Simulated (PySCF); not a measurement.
Gas-phase reaction: 2 GaH3 + 3 C3H4 (allene) ⇌ 2 Ga(CH3)3 + 3 C

Energies from PySCF, thermal terms from the rigid-rotor harmonic-oscillator model, ideal gas at 1 bar. † marks an energy on the PBE0/def2-TZVP geometry and frequencies. CCSD(T) freezes the core. Open shells (unrestricted): C (multiplicity 3, electronic degeneracy 9); the rest are closed-shell singlets. Spin-orbit splitting is ignored; it lowers the true energy and changes the entropy of C. B3LYP is the form with VWN-RPA correlation. Ga: all electrons, no relativistic terms. Methyl groups turn as free rotors in Ga(CH3)3. GaH3: computed as isolated molecules; such fragments, hydroxides, amides, oligomers or adducts are transient or little studied in the gas. CCSD(T) isn't extrapolated to the basis-set limit. The harmonic model lacks anharmonicity and excited electronic states, which grow with temperature; levels with a mode under 35 cm⁻¹ are left out.

ΔH° and ΔS° at 298 K: B3LYP/def2-TZVP† 1339 kJ, 23 J/K; BLYP/def2-TZVP† 1403 kJ, 23 J/K; CCSD(T)/def2-SVP† 1230 kJ, 23 J/K.

**Question.** With the heat capacities included, give log10 K (1 bar) at 500, 800, 1600, 1800, 2500 K from B3LYP/def2-TZVP†, BLYP/def2-TZVP†, CCSD(T)/def2-SVP†.

**Answer.** 
```json
[
 {"T (K)": "500", "B3LYP/def2-TZVP†": "-138.5", "BLYP/def2-TZVP†": "-145.3", "CCSD(T)/def2-SVP†": "-127.2"},
 {"T (K)": "800", "B3LYP/def2-TZVP†": "-85.9", "BLYP/def2-TZVP†": "-90.1", "CCSD(T)/def2-SVP†": "-78.8"},
 {"T (K)": "1600", "B3LYP/def2-TZVP†": "-42.0", "BLYP/def2-TZVP†": "-44.1", "CCSD(T)/def2-SVP†": "-38.4"},
 {"T (K)": "1800", "B3LYP/def2-TZVP†": "-37.1", "BLYP/def2-TZVP†": "-38.9", "CCSD(T)/def2-SVP†": "-33.9"},
 {"T (K)": "2500", "B3LYP/def2-TZVP†": "-26.1", "BLYP/def2-TZVP†": "-27.4", "CCSD(T)/def2-SVP†": "-23.8"}
]
```
